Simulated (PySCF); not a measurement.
Gas-phase reaction: 6 GeH3 → 2 Ge3H8 + H2

Energies from PySCF, thermal terms from the rigid-rotor harmonic-oscillator model, ideal gas at 1 bar. † marks an energy on the PBE0/def2-TZVP geometry and frequencies; other levels use their own. MP2 freezes the core. 6-31G* has spherical d functions here. Open shells (unrestricted): GeH3 (multiplicity 2); the rest are closed-shell singlets. B3LYP is the form with VWN-RPA correlation. Ge: all electrons, no relativistic terms. GeH3: computed as isolated molecules; such fragments, hydroxides, amides, oligomers or adducts are transient or little studied in the gas. MP2 isn't extrapolated to the basis-set limit; its ΔH°(298 K) is -851.7 kJ in def2-SVP and -931.7 kJ in def2-TZVPP. The harmonic model lacks anharmonicity and excited electronic states, which grow with temperature; levels with a mode under 35 cm⁻¹ are left out. Internal rotation in Ge3H8 is treated as a harmonic vibration of one conformer, which makes the entropy rough.

ΔH° and ΔS° at 298 K: B3LYP/6-31G* -836 kJ, -470 J/K; B3LYP/def2-TZVP† -834 kJ, -475 J/K; HF/def2-TZVP† -605 kJ, -475 J/K; MP2/def2-SVP† -852 kJ, -475 J/K; MP2/def2-TZVPP† -932 kJ, -475 J/K.

Q: With the heat capacities included, give log10 K (1 bar) at 500, 600, 1000, 1200, 1600 K from B3LYP/6-31G*, B3LYP/def2-TZVP†, HF/def2-TZVP†, MP2/def2-SVP†, MP2/def2-TZVPP†.

A: 
```csv
T (K),B3LYP/6-31G*,B3LYP/def2-TZVP†,HF/def2-TZVP†,MP2/def2-SVP†,MP2/def2-TZVPP†
500,63.0,62.6,38.6,64.4,72.8
600,48.6,48.2,28.2,49.8,56.7
1000,20.3,20.0,8.0,20.9,25.1
1200,13.4,13.0,3.0,13.8,17.3
1600,4.8,4.5,-3.0,5.1,7.7
```
